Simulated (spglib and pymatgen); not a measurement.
Eu2GeS4: one structure

```cif
data_Eu4Ge2S8
_chemical_formula_sum 'Eu4 Ge2 S8'
_space_group_name_H-M_alt 'P21'
_space_group_IT_number 4
_space_group_name_Hall 'P 2yb'
_cell_length_a 6.65200
_cell_length_b 6.79498
_cell_length_c 8.03226
_cell_angle_alpha 90.000
_cell_angle_beta 107.966
_cell_angle_gamma 90.000
loop_
_space_group_symop_operation_xyz
  'x, y, z'
  '-x, y+1/2, -z'
loop_
_atom_site_label
_atom_site_type_symbol
_atom_site_symmetry_multiplicity
_atom_site_Wyckoff_symbol
_atom_site_fract_x
_atom_site_fract_y
_atom_site_fract_z
_atom_site_occupancy
Eu1 Eu 2 a 0.28380 0.23682 0.94767 1
Eu2 Eu 2 a 0.23975 0.22696 0.43496 1
Ge1 Ge 2 a 0.26540 0.76791 0.19644 1
S1 S 2 a 0.91530 0.31343 0.08219 1
S2 S 2 a 0.07049 0.80089 0.37437 1
S3 S 2 a 0.46922 0.50226 0.25103 1
S4 S 2 a 0.51083 0.00232 0.26403 1
```

Q: Compute the powder pattern for Fe Kα radiation (λ = 1.93735 Å).

A: Simulated powder pattern, Fe Kα, λ = 1.93735 Å (kinematic, ideal powder, no thermal factors, no anomalous dispersion; the 30 strongest lines at most, above 1 %, up to 2θ = 90°):

| 2θ (°) | d (Å) | I/Imax (%) | hkl |
|---|---|---|---|
| 22.00 | 5.078 | 16 | (011) |
| 24.15 | 4.631 | 100 | (110) |
| 26.23 | 4.269 | 17 | (101) |
| 33.13 | 3.397 | 75 | (020) |
| 33.72 | 3.340 | 49 | (-1 1 2) |
| 33.82 | 3.330 | 44 | (012) |
| 35.66 | 3.164 | 34 | (200) |
| 38.04 | 2.973 | 14 | (-2 1 1) |
| 38.77 | 2.919 | 25 | (-2 0 2) |
| 39.05 | 2.899 | 25 | (102) |
| 42.35 | 2.682 | 71 | (-2 1 2) |
| 42.61 | 2.666 | 72 | (112) |
| 44.78 | 2.543 | 33 | (-1 2 2) |
| 44.86 | 2.539 | 32 | (022) |
| 49.46 | 2.315 | 65 | (220) |
| 54.03 | 2.132 | 21 | (130) |
| 56.45 | 2.048 | 15 | (-3 1 2) |
| 56.80 | 2.036 | 12 | (212) |
| 57.49 | 2.014 | 18 | (310) |
| 57.69 | 2.008 | 33 | (-1 0 4) |
| 59.56 | 1.950 | 14 | (-1 3 2) |
| 59.63 | 1.948 | 13 | (032) |
| 65.55 | 1.789 | 16 | (-2 3 2) |
| 65.74 | 1.785 | 17 | (132) |
| 68.16 | 1.729 | 20 | (-1 2 4) |
| 69.53 | 1.699 | 13 | (040) |
| 74.19 | 1.606 | 12 | (-4 1 2) |
| 74.62 | 1.598 | 12 | (312) |
| 79.13 | 1.521 | 18 | (-3 2 4) |
| 79.61 | 1.513 | 17 | (124) |

Coordinates from mp-1103850 of the Materials Project (computed, not measured). (spglib and pymatgen; tolerance 0.01 Å.)
